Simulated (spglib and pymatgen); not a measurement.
KCr₃O₈: one structure

KCr$_{3}$O$_{8}$: monoclinic, a = 8.5397 Å, b = 5.4466 Å, c = 7.6245 Å, α = 90.00°, β = 95.09°, γ = 90.00°.

**Question.** Compute d for (-1 0 3) and (3 -1 -2) and their interplanar angle.

**Answer.** d(-1 0 3) = 2.487 Å, d(3 -1 -2) = 2.177 Å, angle between normals 134.9°; both lie in the zone [371].

**Question.** Compute d for (3 -1 2) and (-1 1 3) and their interplanar angle.

**Answer.** d(3 -1 2) = 2.025 Å, d(-1 1 3) = 2.263 Å, angle between normals 79.8°; both lie in the zone [-5 -11 2].

**Question.** Give the spacings of the planes (-1 3 3) and (2 0 -1) and the angle between them.

**Answer.** d(-1 3 3) = 1.466 Å, d(2 0 -1) = 3.860 Å, angle between normals 113.4°; both lie in the zone [-3 5 -6].

Coordinates from mp-19335 of the Materials Project (computed, not measured). Worked out with spglib and pymatgen to 0.01 Å.
